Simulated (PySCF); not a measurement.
difluoro(methoxymethyl)borane (C2H5BF2O), SMILES COCB(F)F.

Geometry: r2SCAN-D4/def2-SVP. Other conformers were not sampled.

Method: PBE0/def2-TZVP (PySCF).

Symmetry labels are those of the subgroup Cs that the program uses (full group Cs).

Task: List the valence orbital energies around the gap with their symmetry. (An estimate is asked for; the answer gives what the named calculation found.)

Result: 
| orbital | symmetry | energy (eV) |
|---|---|---|
| HOMO−7 | A" | -13.38 |
| HOMO−6 | A' | -12.62 |
| HOMO−5 | A" | -12.45 |
| HOMO−4 | A' | -11.95 |
| HOMO−3 | A" | -11.35 |
| HOMO−2 | A' | -10.21 |
| HOMO−1 | A' | -9.31 |
| HOMO | A" | -7.82 |
| LUMO | A" | 0.28 |
| LUMO+1 | A' | 0.70 |
| LUMO+2 | A' | 1.64 |
| LUMO+3 | A' | 2.05 |
